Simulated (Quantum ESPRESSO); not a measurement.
## Li2CrO3: parallel moments in the primitive cell

Does Li2CrO3 keep a moment from a parallel start?

Calculated with Quantum ESPRESSO 7.5; PBE; plane waves with GBRV 1.5 PBE potentials, no spin-orbit coupling.

## Step 1: The starting structure

The structure is orthorhombic, space group Cmmm (No. 65). Conventional cell: a = 3.940 Å, b = 9.456 Å, c = 2.964 Å, α = 90.00°, β = 90.00°, γ = 90.00°. Nearest to Li lie 5 O at 1.98 to 2.08 Å. Nearest to Cr lie 6 O at 1.96 to 1.97 Å. Nearest to O lie 2 Cr at 1.96 Å and 3 Li at 1.98 to 1.99 Å. Nearest to O lie 2 Cr at 1.97 Å and 4 Li at 2.08 Å. Farther neighbours and most contacts between anions are not listed.

Structure file:

```cif
data_structure
_symmetry_space_group_name_H-M 'Cmmm'
_symmetry_Int_Tables_number 65
_cell_length_a 3.9399
_cell_length_b 9.4555
_cell_length_c 2.9638
_cell_angle_alpha 90.000
_cell_angle_beta 90.000
_cell_angle_gamma 90.000
_cell_volume 110.41
loop_
_atom_site_label
_atom_site_type_symbol
_atom_site_symmetry_multiplicity
_atom_site_Wyckoff_symbol
_atom_site_fract_x
_atom_site_fract_y
_atom_site_fract_z
_atom_site_occupancy
Li1 Li 4 j 0.00000 0.34600 0.50000 1
Cr1 Cr 2 a 0.00000 0.00000 0.00000 1
O1 O 4 j 0.50000 0.36483 0.50000 1
O2 O 2 b 0.50000 0.00000 0.00000 1
```

The cell comes from Materials Project 2023-11-01, a database of computed structures, and need not be the stable phase.

## Step 2: Run 1 (ferro +)

The signs are those of the starting moments on the seeded atoms, the atoms that are given a moment.

The input, pw.in:

```
&CONTROL
  calculation = 'scf'
  prefix = 'pwscf'
  outdir = './tmp'
  pseudo_dir = './pseudo'
  disk_io = 'nowf'
/
&SYSTEM
  ibrav = 0
  celldm(1) = 8
  nat = 6
  ntyp = 3
  ecutwfc = 40
  ecutrho = 280
  nbnd = 30
  occupations = 'smearing'
  smearing = 'mv'
  degauss = 0.00734986
  nspin = 2
  starting_magnetization(1) = 0
  starting_magnetization(2) = 0.2143
  starting_magnetization(3) = 0
/
&ELECTRONS
  conv_thr = 1.2d-08
  electron_maxstep = 150
  mixing_beta = 0.3
  mixing_mode = 'local-TF'
/
ATOMIC_SPECIES
Li      6.9400 li_pbe_v1.4.uspp.F.UPF
Cr     51.9961 cr_pbe_v1.5.uspp.F.UPF
O      15.9990 o_pbe_v1.2.uspp.F.UPF
CELL_PARAMETERS alat
   0.4653308852432   -1.1167690857124    0.0000000000000
   0.4653308852432    1.1167690857124    0.0000000000000
   0.0000000000000    0.0000000000000    0.7000929790000
ATOMIC_POSITIONS crystal
Li      0.6540020000    0.3459980000    0.5000000000
Li      0.3459980000    0.6540020000    0.5000000000
Cr      0.0000000000    0.0000000000    0.0000000000
O       0.1351710000    0.8648290000    0.5000000000
O       0.8648290000    0.1351710000    0.5000000000
O       0.5000000000    0.5000000000    0.0000000000
K_POINTS automatic
8 8 8 0 0 0
```

Launch:

```sh
OMP_NUM_THREADS=1 mpirun -n 2 pw.x -nk 2 -in pw.in > pw.out
```

Output:

```text
Program PWSCF v.7.5 starts

     Message from routine setup:
     using ibrav=0 with symmetry is DISCOURAGED, use correct ibrav instead

     K-points division:     npool     =       2
     Subspace diagonalization in iterative solution of the eigenvalue problem:

     G-vector sticks info
     --------------------
     sticks:   dense  smooth     PW     G-vecs:    dense   smooth      PW
     Sum        1477     841    289                29421    12755    2489

     Using Slab Decomposition

     bravais-lattice index     =            0
     lattice parameter (alat)  =       8.0000  a.u.
     unit-cell volume          =     372.5469 (a.u.)^3
     number of atoms/cell      =            6
     number of atomic types    =            3
     number of electrons       =        38.00
     number of Kohn-Sham states=           30
     kinetic-energy cutoff     =      40.0000  Ry
     charge density cutoff     =     280.0000  Ry
     scf convergence threshold =      1.2E-08
     mixing beta               =       0.3000
     number of iterations used =            8  local-TF  mixing
     Exchange-correlation= SLA  PW   PBE  PBE
                           (   1   4   3   4   0   0   0)

     celldm(1)=   8.000000  celldm(2)=   0.000000  celldm(3)=   0.000000
     celldm(4)=   0.000000  celldm(5)=   0.000000  celldm(6)=   0.000000

     crystal axes: (cart. coord. in units of alat)
               a(1) = (   0.465331  -1.116769   0.000000 )
               a(2) = (   0.465331   1.116769   0.000000 )
               a(3) = (   0.000000   0.000000   0.700093 )

     reciprocal axes: (cart. coord. in units 2 pi/alat)
               b(1) = (  1.074504 -0.447720  0.000000 )
               b(2) = (  1.074504  0.447720 -0.000000 )
               b(3) = ( -0.000000  0.000000  1.428382 )

     PseudoPot. # 1 for Li read from file:
     li_pbe_v1.4.uspp.F.UPF
     Pseudo is Ultrasoft, Zval =  3.0
     Generated by new atomic code, or converted to UPF format
     Using radial grid of  751 points,  5 beta functions with:
                l(1) =   0
                l(2) =   0
                l(3) =   0
                l(4) =   1
                l(5) =   1
     Q(r) pseudized with 10 coefficients,  rinner =    1.150   1.150   1.150

     PseudoPot. # 2 for Cr read from file:
     cr_pbe_v1.5.uspp.F.UPF
     Pseudo is Ultrasoft + core correction, Zval = 14.0
     Generated by new atomic code, or converted to UPF format
     Using radial grid of  857 points,  6 beta functions with:
                l(1) =   0
                l(2) =   0
                l(3) =   1
                l(4) =   1
                l(5) =   2
                l(6) =   2
     Q(r) pseudized with  8 coefficients,  rinner =    0.950   0.950   0.950
                                                       0.950   0.950

     PseudoPot. # 3 for O  read from file:
     o_pbe_v1.2.uspp.F.UPF
     Pseudo is Ultrasoft + core correction, Zval =  6.0
     Generated by new atomic code, or converted to UPF format
     Using radial grid of  737 points,  5 beta functions with:
                l(1) =   0
                l(2) =   0
                l(3) =   1
                l(4) =   1
                l(5) =   2
     Q(r) pseudized with  8 coefficients,  rinner =    0.900   0.900   0.900
                                                       0.900   0.900

     atomic species   valence    mass     pseudopotential
     Li                3.00     6.94000     Li( 1.00)
     Cr               14.00    51.99610     Cr( 1.00)
     O                 6.00    15.99900     O ( 1.00)

     Starting magnetic structure
     atomic species   magnetization
     Li              0.000
     Cr              0.214
     O               0.000

      8 Sym. Ops., with inversion, found

   Cartesian axes

     site n.     atom                  positions (alat units)
         1        Li     tau(   1) = (   0.4653309  -0.3439693   0.3500465  )
         2        Li     tau(   2) = (   0.4653309   0.3439693   0.3500465  )
         3        Cr     tau(   3) = (   0.0000000   0.0000000   0.0000000  )
         4        O      tau(   4) = (   0.4653309   0.8148595   0.3500465  )
         5        O      tau(   5) = (   0.4653309  -0.8148595   0.3500465  )
         6        O      tau(   6) = (   0.4653309   0.0000000   0.0000000  )

     number of k points=   105  Marzari-Vanderbilt smearing, width (Ry)=  0.0073

     Number of k-points >= 100: set verbosity='high' to print them.

     Dense  grid:    29421 G-vectors     FFT dimensions: (  54,  54,  30)

     Smooth grid:    12755 G-vectors     FFT dimensions: (  40,  40,  24)

     Check: negative core charge=   -0.000006
     Generating pointlists ...
     new r_m :   0.1927 (alat units)  1.5419 (a.u.) for type    1
     new r_m :   0.1907 (alat units)  1.5254 (a.u.) for type    2
     new r_m :   0.1907 (alat units)  1.5254 (a.u.) for type    3

     Initial potential from superposition of free atoms

     starting charge      36.0985, renormalised to      38.0000

     negative rho (up, down):  8.691E-04 5.594E-04
     Starting wfcs are   32 randomized atomic wfcs

     Self-consistent Calculation

     iteration #  1     ecut=    40.00 Ry     beta= 0.30
     Davidson diagonalization with overlap
     ethr =  1.00E-02,  avg # of iterations =  4.5

     negative rho (up, down):  7.712E-04 8.002E-04

     total energy              =    -301.94066685 Ry
     estimated scf accuracy    <       3.54187667 Ry

     total magnetization       =     1.87 Bohr mag/cell
     absolute magnetization    =     1.91 Bohr mag/cell

     iteration #  2     ecut=    40.00 Ry     beta= 0.30
     Davidson diagonalization with overlap
     ethr =  9.32E-03,  avg # of iterations =  1.0

     negative rho (up, down):  4.656E-04 2.162E-03

     total energy              =    -301.51970658 Ry
     estimated scf accuracy    <       1.37469799 Ry

     total magnetization       =     2.00 Bohr mag/cell
     absolute magnetization    =     2.08 Bohr mag/cell

     iteration #  3     ecut=    40.00 Ry     beta= 0.30
     Davidson diagonalization with overlap
     ethr =  3.62E-03,  avg # of iterations =  2.0

     negative rho (up, down):  3.662E-04 1.793E-03

     total energy              =    -301.68567272 Ry
     estimated scf accuracy    <       0.30030387 Ry

     total magnetization       =     2.00 Bohr mag/cell
     absolute magnetization    =     2.23 Bohr mag/cell

     [... further iterations left out ...]

     iteration # 11     ecut=    40.00 Ry     beta= 0.30
     Davidson diagonalization with overlap
     ethr =  1.06E-08,  avg # of iterations =  1.1

     negative rho (up, down):  1.196E-05 2.614E-03

     total energy              =    -301.78172345 Ry
     estimated scf accuracy    <       0.00000099 Ry

     total magnetization       =     2.00 Bohr mag/cell
     absolute magnetization    =     2.22 Bohr mag/cell

     iteration # 12     ecut=    40.00 Ry     beta= 0.30
     Davidson diagonalization with overlap
     ethr =  2.60E-09,  avg # of iterations =  1.1

     negative rho (up, down):  1.181E-05 2.617E-03

     total energy              =    -301.78172355 Ry
     estimated scf accuracy    <       0.00000033 Ry

     total magnetization       =     2.00 Bohr mag/cell
     absolute magnetization    =     2.22 Bohr mag/cell

     iteration # 13     ecut=    40.00 Ry     beta= 0.30
     Davidson diagonalization with overlap
     ethr =  8.58E-10,  avg # of iterations =  1.4

     negative rho (up, down):  1.167E-05 2.618E-03

     total energy              =    -301.78172363 Ry
     estimated scf accuracy    <       0.00000001 Ry

     total magnetization       =     2.00 Bohr mag/cell
     absolute magnetization    =     2.22 Bohr mag/cell

     iteration # 14     ecut=    40.00 Ry     beta= 0.30
     Davidson diagonalization with overlap
     ethr =  3.77E-11,  avg # of iterations =  2.4

     negative rho (up, down):  1.166E-05 2.618E-03

     Magnetic moment per site  (integrated on atomic sphere of radius R)
     atom   1 (R=0.193)  charge=  2.1624  magn=  0.0003
     atom   2 (R=0.193)  charge=  2.1624  magn=  0.0003
     atom   3 (R=0.191)  charge= 10.7407  magn=  1.7355
     atom   4 (R=0.191)  charge=  5.3973  magn= -0.0138
     atom   5 (R=0.191)  charge=  5.3973  magn= -0.0138
     atom   6 (R=0.191)  charge=  5.3877  magn= -0.0470

     End of self-consistent calculation

     Number of k-points >= 100: set verbosity='high' to print the bands.

     the Fermi energy is     7.2570 ev

!    total energy              =    -301.78172368 Ry
     estimated scf accuracy    <          2.3E-09 Ry
     smearing contrib. (-TS)   =       0.00008402 Ry
     internal energy E=F+TS    =    -301.78180769 Ry

     The total energy is F=E-TS. E is the sum of the following terms:
     one-electron contribution =    -168.81901679 Ry
     hartree contribution      =      98.48176150 Ry
     xc contribution           =     -51.31088765 Ry
     ewald contribution        =    -180.13366476 Ry

     total magnetization       =     2.00 Bohr mag/cell
     absolute magnetization    =     2.22 Bohr mag/cell

     convergence has been achieved in  14 iterations

=------------------------------------------------------------------------------=
   JOB DONE.
=------------------------------------------------------------------------------=
```

Wall time 1.7 min (2 MPI ranks of Arm Neoverse V2, shared host); peak memory 0.42 GiB; 3.4 min of CPU time.

Spin moment in the atom's sphere by atom:

| atom | spin moment in the atom's sphere (μB) |
| --- | --- |
| Li1 | 0.00 |
| Li2 | 0.00 |
| Cr3 | 1.74 |
| O4 | -0.01 |
| O5 | -0.01 |
| O6 | -0.05 |

Numbers from this step:

| Quantity | Value |
| --- | --- |
| smearing term TS | -0.001143 eV |
| magnetization | 2 μB |
| absolute magnetization | 2.218 μB |
| final state | ferromagnetic |

Spin density in the bc plane of the conventional cell at fractional x = 0.000, with atoms of Li and Cr and O within 0.2 Å of it.

Ten even steps from '0' (-0.1 e/Å³) to '9' (2.5 e/Å³), each cell a mean:
```
821000000000000000000000014
200000000000000000000000001
000000000000000000000000000
000000000000000000000000000
000000000000000000000000000
100000000000000000000000000
500000000000000000000000002
961000000000000000000000038
```
Columns run along b (9.5 Å), rows up along c (3.0 Å), edges of the conventional cell, whose origin can differ from the input's. Atoms in or near the plane, at fractional coordinates: Li at (0.35, 0.50), Li at (0.65, 0.50), Cr at (0.00, 0.00), O at (0.86, 0.50), O at (0.14, 0.50), O at (0.50, 0.00).

Valence density in the bc plane of the conventional cell at fractional x = 0.000, with atoms of Li and Cr and O within 0.2 Å of it. It is the smooth field of the valence electrons, not physical close to the nuclei.

Ten even steps from '0' (0 e/Å³) to '9' (12 e/Å³), each cell a mean:
```
950000000000243100000000028
210000000000011000000000002
001220000100000000000012100
002541002930000007600035410
002431001410000004300024310
000110000000000000000001100
620000000000122000000000014
670000000000354100000000039
```
Columns run along b (9.5 Å), rows up along c (3.0 Å), edges of the conventional cell, whose origin can differ from the input's. Atoms in or near the plane, at fractional coordinates: Li at (0.35, 0.50), Li at (0.65, 0.50), Cr at (0.00, 0.00), O at (0.86, 0.50), O at (0.14, 0.50), O at (0.50, 0.00).

## Step 3: Run 2, typed as no spin polarisation

Changes to pw.in since step 2:

```diff
@@ -14,3 +14,3 @@
   ecutrho = 280
-  nbnd = 30
+  nbnd = 28
   occupations = 'smearing'
@@ -18,6 +18,2 @@
   degauss = 0.00734986
-  nspin = 2
-  starting_magnetization(1) = 0
-  starting_magnetization(2) = 0.2143
-  starting_magnetization(3) = 0
 /
```

Output:

```text
[banner, memory and clock lines left out]
Program PWSCF v.7.5 starts

     Message from routine setup:
     using ibrav=0 with symmetry is DISCOURAGED, use correct ibrav instead

     bravais-lattice index     =            0
     lattice parameter (alat)  =       8.0000  a.u.
     unit-cell volume          =     372.5469 (a.u.)^3
     number of atoms/cell      =            6
     number of atomic types    =            3
     number of electrons       =        38.00
     number of Kohn-Sham states=           28
     kinetic-energy cutoff     =      40.0000  Ry
     charge density cutoff     =     280.0000  Ry
     scf convergence threshold =      1.2E-08
     mixing beta               =       0.3000
     number of iterations used =            8  local-TF  mixing
     Exchange-correlation= SLA  PW   PBE  PBE
                           (   1   4   3   4   0   0   0)

     celldm(1)=   8.000000  celldm(2)=   0.000000  celldm(3)=   0.000000
     celldm(4)=   0.000000  celldm(5)=   0.000000  celldm(6)=   0.000000

     crystal axes: (cart. coord. in units of alat)
               a(1) = (   0.465331  -1.116769   0.000000 )
               a(2) = (   0.465331   1.116769   0.000000 )
               a(3) = (   0.000000   0.000000   0.700093 )

     reciprocal axes: (cart. coord. in units 2 pi/alat)
               b(1) = (  1.074504 -0.447720  0.000000 )
               b(2) = (  1.074504  0.447720 -0.000000 )
               b(3) = ( -0.000000  0.000000  1.428382 )

     PseudoPot. # 1 for Li read from file:
     li_pbe_v1.4.uspp.F.UPF
     Pseudo is Ultrasoft, Zval =  3.0

     PseudoPot. # 2 for Cr read from file:
     cr_pbe_v1.5.uspp.F.UPF
     Pseudo is Ultrasoft + core correction, Zval = 14.0

     PseudoPot. # 3 for O  read from file:
     o_pbe_v1.2.uspp.F.UPF
     Pseudo is Ultrasoft + core correction, Zval =  6.0

     atomic species   valence    mass     pseudopotential
     Li                3.00     6.94000     Li( 1.00)
     Cr               14.00    51.99610     Cr( 1.00)
     O                 6.00    15.99900     O ( 1.00)

      8 Sym. Ops., with inversion, found

   Cartesian axes

     site n.     atom                  positions (alat units)
         1        Li     tau(   1) = (   0.4653309  -0.3439693   0.3500465  )
         2        Li     tau(   2) = (   0.4653309   0.3439693   0.3500465  )
         3        Cr     tau(   3) = (   0.0000000   0.0000000   0.0000000  )
         4        O      tau(   4) = (   0.4653309   0.8148595   0.3500465  )
         5        O      tau(   5) = (   0.4653309  -0.8148595   0.3500465  )
         6        O      tau(   6) = (   0.4653309   0.0000000   0.0000000  )

     number of k points=   105  Marzari-Vanderbilt smearing, width (Ry)=  0.0073

     Number of k-points >= 100: set verbosity='high' to print them.

     Dense  grid:    29421 G-vectors     FFT dimensions: (  54,  54,  30)

     Smooth grid:    12755 G-vectors     FFT dimensions: (  40,  40,  24)

     Check: negative core charge=   -0.000006

     Initial potential from superposition of free atoms

     starting charge      36.0985, renormalised to      38.0000

     negative rho (up, down):  1.429E-03 0.000E+00
     Starting wfcs are   32 randomized atomic wfcs

     Self-consistent Calculation

     iteration #  1     ecut=    40.00 Ry     beta= 0.30
     Davidson diagonalization with overlap
     ethr =  1.00E-02,  avg # of iterations =  3.6

     negative rho (up, down):  1.627E-03 0.000E+00

     total energy              =    -301.77989930 Ry
     estimated scf accuracy    <       4.57747575 Ry

     iteration #  2     ecut=    40.00 Ry     beta= 0.30
     Davidson diagonalization with overlap
     ethr =  1.00E-02,  avg # of iterations =  1.2

     negative rho (up, down):  1.782E-03 0.000E+00

     total energy              =    -301.54953757 Ry
     estimated scf accuracy    <       1.26853003 Ry

     [... further iterations left out ...]

     iteration # 13     ecut=    40.00 Ry     beta= 0.30
     Davidson diagonalization with overlap
     ethr =  1.82E-10,  avg # of iterations =  2.0

     negative rho (up, down):  1.489E-03 0.000E+00

     total energy              =    -301.73344624 Ry
     estimated scf accuracy    <       0.00000003 Ry

     iteration # 14     ecut=    40.00 Ry     beta= 0.30
     Davidson diagonalization with overlap
     ethr =  7.37E-11,  avg # of iterations =  2.0

     negative rho (up, down):  1.489E-03 0.000E+00

     End of self-consistent calculation

     Number of k-points >= 100: set verbosity='high' to print the bands.

     the Fermi energy is     7.8314 ev

!    total energy              =    -301.73344627 Ry
     estimated scf accuracy    <          1.0E-09 Ry
     smearing contrib. (-TS)   =      -0.00071298 Ry
     internal energy E=F+TS    =    -301.73273329 Ry

     The total energy is F=E-TS. E is the sum of the following terms:
     one-electron contribution =    -168.81663461 Ry
     hartree contribution      =      98.39313397 Ry
     xc contribution           =     -51.17556788 Ry
     ewald contribution        =    -180.13366476 Ry

     convergence has been achieved in  14 iterations
```

Wall time 48 s (2 MPI ranks); peak memory 0.3 GiB; 96 s of CPU time.

This step gave:

- smearing term TS: 0.009701 eV
- final state: non-magnetic (no spin polarisation)

## Step 4: Ranking

An order is kept where moments of 0.15 μB or more survive with the typed signs; meshes match where a doubled cell samples the same k points as the first cell.

Orders:

| start | final state | typed order kept | energy over the lowest (meV a seeded atom) | largest site moment (μB) | net moment (μB a cell of the first run) | mesh matched | CPU time (s) |
| --- | --- | --- | --- | --- | --- | --- | --- |
| ferro + | ferromagnetic | yes | 0 | 1.736 | 2 | yes | 203.7 |
| no spin polarisation | non-magnetic | - | 656.8 | 0 | 0 | yes | 95.72 |

(Part 1 of 2 ends here.)

[Logs and program files are shortened in this print: banners, set-up blocks, solver, clock and traceback lines can be left out without a mark of their own.]

[Logs are printed without paths, hosts, clocks, repeated set-up lines and the standing remarks that a program may print on its own settings, such as how far it seeks lower states.]

[Hosts, paths, dates, database ids (printed as entryN), source tags and the programs' standing remarks are cut or masked in the printed files.]

[Where a cell is said to come from a database of computed structures, the database is the Materials Project.]
